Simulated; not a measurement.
Input and output of a self-consistent single point for a (110) slab of TiAl (cut from a parent of space group no. 123; 10 atoms in the cell) (unnamed code).

Method: PBE, PAW files (plane waves; the unnamed code).

```
CELL_PARAMETERS angstrom
      4.09035     0.00000     0.00000
      0.00000     4.02224     0.00000
      0.00000     0.00000    22.04452
ATOMIC_POSITIONS crystal
  Ti 0.00000 0.75000 0.31754
  Al 0.50000 0.25000 0.31754
  Ti 0.00000 0.25000 0.40877
  Al 0.50000 0.75000 0.40877
  Ti 0.00000 0.75000 0.50000
  Al 0.50000 0.25000 0.50000
  Ti 0.00000 0.25000 0.59123
  Al 0.50000 0.75000 0.59123
  Ti 0.00000 0.75000 0.68246
  Al 0.50000 0.25000 0.68246
```

Reference input (self-consistent single point, DFT, PBE, plane waves, PAW files): basis.ecutwfc = 420 eV; kpoints.mp_grid.grid = 5 6 1; hamiltonian.xc = pbe; hamiltonian.pseudopotentials = {kind: paw} (the program's default PAW files); scf.occupations.method = gaussian; scf.occupations.width = 0.1 eV. This run's input differs from it in these lines:

Input for the unnamed code:
```diff
@@ -21,3 +21,3 @@
   mp_grid:
-    grid: [5, 6, 1]
+    grid: [15, 15, 1]
 hamiltonian:
```

Log, with long lists cut:

```
SCF iter   1: F=—  HF=-15191.579864 eV  |F-HF|=—  |Δ(HF+E_count)|=         —  Δρ=4.82e-2  dr2=7.61e1  ethr=3.10e-3  ⟨swp⟩=8.6  Hψ=15680  notcnv=0
all-band conjugate gradients solve this SCF's bands
preconditioner: auto → LDOS
SCF iter   2: F=—  HF=-15190.174257 eV  |F-HF|=—  |Δ(HF+E_count)|=    1.41e0  Δρ=7.63e-2  dr2=1.24e2  ethr=3.10e-3  ⟨swp⟩=6.1  Hψ=9228  notcnv=0  defer=177
   [... lines left out ...]
SCF iter   8: F=—  HF=-15186.490279 eV  |F-HF|=—  |Δ(HF+E_count)|=   6.28e-5  Δρ=7.79e-5  dr2=5.24e-5  ethr=8.00e-7  ⟨swp⟩=2.3  Hψ=3883  notcnv=0  defer=159
SCF iter   9: F=—  HF=-15186.490326 eV  |F-HF|=—  |Δ(HF+E_count)|=   4.67e-5  Δρ=1.97e-5  dr2=3.18e-6  ethr=6.99e-8  ⟨swp⟩=2.0  Hψ=3991  notcnv=0  defer=161
SCF iter  10: F=—  HF=-15186.490326 eV  |F-HF|=—  |Δ(HF+E_count)|=   5.05e-7  Δρ=4.28e-6  dr2=1.65e-7  ethr=4.24e-9  ⟨swp⟩=2.2  Hψ=4191  notcnv=0  defer=161
SCF iter  11: F=-15186.490326 eV  HF=-15186.490326 eV  |F-HF|=7.51e-9  |Δ(HF+E_count)|=   7.00e-8  Δρ=1.28e-6  dr2=1.37e-8  ethr=1.33e-10  ⟨swp⟩=18.2  Hψ=16456  notcnv=0
SCF 1 converged in 11 iterations: F = -15186.490326 eV  dr2 = 1.37e-8
Free energy (F): -15186.490326 eV
Internal energy: -15186.445333 eV  (E = F + TS)
E sigma→0 (E₀):  -15186.467829 eV
Entropy (-TS):   -0.044994 eV (-4.499 meV/atom)
Fermi energy:    2.789915 eV
--- Forces (eV/Å), atoms counted from 1 ---
  atom   1  Ti     0.00000000     0.00000000     0.43864225
  atom   2  Al     0.00000000     0.00000000     0.16024282
  atom   3  Ti     0.00000000     0.00000000     0.00692665
  atom   4  Al     0.00000000     0.00000000    -0.37644840
  atom   5  Ti    -0.00000000     0.00000000     0.00000000
  atom   6  Al     0.00000000     0.00000000     0.00000000
  atom   7  Ti     0.00000000     0.00000000    -0.00692665
  atom   8  Al     0.00000000     0.00000000     0.37644840
  atom   9  Ti     0.00000000     0.00000000    -0.43864225
  atom  10  Al     0.00000000     0.00000000    -0.16024282
--- Stress (GPa, compression-positive) ---
       -2.300150       0.000000       0.000000
        0.000000      -3.826780       0.000000
        0.000000       0.000000      -1.471429
  P = ⅓ Tr σ = -2.5328 GPa (-25.328 kbar)
  The stress holds the Pulay correction. Without it, at fixed plane waves, as pw.x and ABINIT print it: P = -2.5508 GPa
```

The run converged in 11 iterations. Against the reference run the free energy drops by 1.2 meV/atom and the largest force goes from 0.451 to 0.439 eV/Å.

The starting cell has typed, rounded lattice constants, without a prior relaxation at this level. The slab is cut from that crystal, and its faces are unrelaxed. Its lattice was rescaled by up to half a per cent. Spin polarisation is off.

Cost on one core of a shared machine: roughly 70 s.
